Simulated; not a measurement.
**Input and output of a self-consistent single point for HfC (I4mm, 2 atoms in the cell) (unnamed code)**

Method of the run: LDA (PW92), PAW files made with PBE (plane waves; the unnamed code).

The input file:

Input for the unnamed code:
```yaml
crystal:
  lattice:
    - [0.00000000, 2.33160000, 2.33160000]
    - [2.33160000, 0.00000000, 2.33160000]
    - [2.33160000, 2.33160000, 0.00000000]
  atoms:
    - { symbol: Hf, position_ang: [-0.00000000, -0.00000000, 0.04999883] }
    - { symbol: C, position_ang: [2.33160000, 2.33160000, 2.33160000] }
basis:
  ecutwfc: 420.0
kpoints:
  mp_grid: { grid: [12, 12, 12] }
hamiltonian:
  xc: lda
  pseudopotentials: { paw: { folder: ./paw }, kind: paw }
scf:
  occupations: { method: fermi_dirac, width: 0.1 }
output:
  forces: true
  eigenvalues: true
  stress: true
```

The program printed (abridged):

```
WARN dft: RAYON_NUM_THREADS=1 ignored (pool sized by the plan → 1); use --threads N
Pseudopotentials: kind: paw
Pseudopotential: Hf, paw, valence charge 26
Pseudopotential: C, paw, valence charge 4
Crystal: 2 atoms, lattice volume = 25.351 Å³
Basis set: ecut = 420 eV, 531 PW (Γ)
Bands: 19, of which v1, the nominal top of the filled ones, is band 15 counted from 1 (14 counted from 0)
Symmetry: 8 space group operations
Space group: I4mm (ITA 107), of the structure as read, at distance tolerance 2.9e-5 Å
k-points: 163 of 1728 (time reversal used)
PAW frozen core: Hf, regenerated for the run's functional, and the local potential with it
PAW frozen core: C, regenerated for the run's functional, and the local potential with it
Initial density: superposition of atomic densities (chi_scale 0.1, normalization cell, long waves kept (reshape's long-wave potential 0.00 eV rms))
Initial wavefunctions: pseudopotential atomic-orbital guess
Eigensolver: davidson
Functional: x = slater, c = lda
SCF iter   1: F=—  HF=-15723.054089 eV  |F-HF|=—  |Δ(HF+E_count)|=         —  Δρ=8.63e-2  dr2=2.63e0  ethr=3.10e-3  ⟨swp⟩=5.3  Hψ=13860  notcnv=0
all-band conjugate gradients solve this SCF's bands
preconditioner: auto → Kerker (q_TF=auto, 2.806 Å⁻¹)
SCF iter   2: F=—  HF=-15722.507200 eV  |F-HF|=—  |Δ(HF+E_count)|=   5.47e-1  Δρ=3.13e-2  dr2=2.43e-1  ethr=3.10e-3  ⟨swp⟩=2.2  Hψ=5436  notcnv=0  defer=4
SCF iter   3: F=—  HF=-15722.452663 eV  |F-HF|=—  |Δ(HF+E_count)|=   5.45e-2  Δρ=1.40e-2  dr2=3.18e-2  ethr=8.11e-4  ⟨swp⟩=2.2  Hψ=6494  notcnv=0  defer=3
SCF iter   4: F=—  HF=-15722.444861 eV  |F-HF|=—  |Δ(HF+E_count)|=   7.80e-3  Δρ=7.61e-3  dr2=7.30e-3  ethr=1.06e-4  ⟨swp⟩=2.1  Hψ=6256  notcnv=0
SCF iter   5: F=—  HF=-15722.444070 eV  |F-HF|=—  |Δ(HF+E_count)|=   7.91e-4  Δρ=1.56e-3  dr2=3.18e-4  ethr=2.43e-5  ⟨swp⟩=2.1  Hψ=4583  notcnv=0
SCF iter   6: F=—  HF=-15722.443978 eV  |F-HF|=—  |Δ(HF+E_count)|=   9.17e-5  Δρ=2.68e-4  dr2=1.87e-5  ethr=1.06e-6  ⟨swp⟩=2.6  Hψ=5646  notcnv=0
SCF iter   7: F=—  HF=-15722.443983 eV  |F-HF|=—  |Δ(HF+E_count)|=   5.33e-6  Δρ=7.51e-5  dr2=1.16e-6  ethr=6.22e-8  ⟨swp⟩=2.2  Hψ=5680  notcnv=0
SCF iter   8: F=-15722.443983 eV  HF=-15722.443983 eV  |F-HF|=5.72e-9  |Δ(HF+E_count)|=   5.11e-7  Δρ=1.37e-5  dr2=2.68e-8  ethr=3.33e-10  ⟨swp⟩=5.9  Hψ=18938  notcnv=0
SCF 1 converged in 8 iterations: F = -15722.443983 eV  dr2 = 2.68e-8
SCF converged after 8 iterations
Free energy (F): -15722.443983 eV
Harris-Foulkes:  -15722.443983 eV  (|F-HF|=5.72e-9)
Internal energy: -15722.434610 eV  (E = F + TS)
E sigma→0 (E₀):  -15722.439296 eV
Entropy (-TS):   -0.009373 eV (-4.686 meV/atom)
Fermi energy:    18.068850 eV
--- Per-component energies (eV) ---
  E_band       = 49.070174
  E_kinetic    = 492.643085
  E_local      = -6266.217241  (includes V_loc(G=0)·N_el)
  E_nonlocal   = 98.918237
  E_hartree    = 3056.854560
  E_xc         = -311.376967
  E_vxc        = -313.182930  (∫ρ·V_xc dr)
  E_paw        = -7547.544697  (= ΣΔE_a)
  E_vpaw       = -76.793057  (= ΣTr[D̂ρ^β])
  E_aug_tail   = 0.000130  (compensation charges beyond the density's cutoff)
  E_ewald      = -5248.231637
  E_core_change = 2.519920  (= ΣΔE_core)
  E_smearing   = -0.009373  (= −TS)
  E_closure    = -0.000000  (closes the sum)
  Σ components = -15722.443983   (vs F -15722.443983, Δ=0.00e0)
--- Forces (eV/Å), atoms counted from 1 ---
  atom   1  Hf     0.00000000    -0.00000000    -0.33958347
  atom   2  C      0.00000000     0.00000000     0.33956997
  max |Σ_I F_I| component: 1.35e-5 eV/Å
--- Stress (GPa, compression-positive) ---
      -13.661981       0.000000       0.000000
        0.000000     -13.661981       0.000000
        0.000000       0.000000     -12.967443
  P = ⅓ Tr σ = -13.4305 GPa (-134.305 kbar)
  The stress holds the Pulay correction. Without it, at fixed plane waves, as pw.x and ABINIT print it: P = -13.6250 GPa
--- Band table (eV; the first three rows and the last of 163) ---
  k-point 0: bands = ["-43.1088", "-11.5397", "-11.5397", "-11.5390", "5.9054", "6.8971", "6.9087", "6.9087", "6.9108", "6.9857", "6.9857", "6.9858", "18.9010", "18.9010", "19.0491", "19.3302", "19.5559", "19.5559", "21.3264"]
  k-point 1: bands = ["-43.1062", "-11.5866", "-11.5443", "-11.5438", "6.0725", "6.8996", "6.9115", "6.9127", "6.9176", "6.9820", "6.9820", "6.9859", "17.8978", "18.2619", "18.3564", "19.6386", "19.7075", "20.0698", "22.1652"]
  k-point 2: bands = ["-43.0991", "-11.7129", "-11.5568", "-11.5563", "6.5156", "6.9066", "6.9228", "6.9234", "6.9688", "6.9722", "6.9723", "6.9863", "16.5079", "17.2253", "17.2633", "20.1710", "20.1997", "20.5419", "23.7319"]
  k-point 162: bands = ["-43.0568", "-12.1207", "-11.7674", "-11.7674", "6.9313", "6.9313", "6.9318", "6.9539", "6.9634", "6.9640", "6.9640", "7.8290", "15.4988", "16.2374", "18.0055", "18.0055", "23.2203", "24.5766", "24.5766"]
```

The run converged in 8 iterations.

The starting cell has typed, rounded lattice constants, without a prior relaxation at this level. Its lattice was rescaled by up to half a per cent. One atom was moved a little off its site on purpose. Spin-orbit coupling is off. With a pressure of about -13 GPa the cell is away from its equilibrium volume at this level. The unnamed code's pressure includes its estimate of the finite-basis (Pulay) stress.
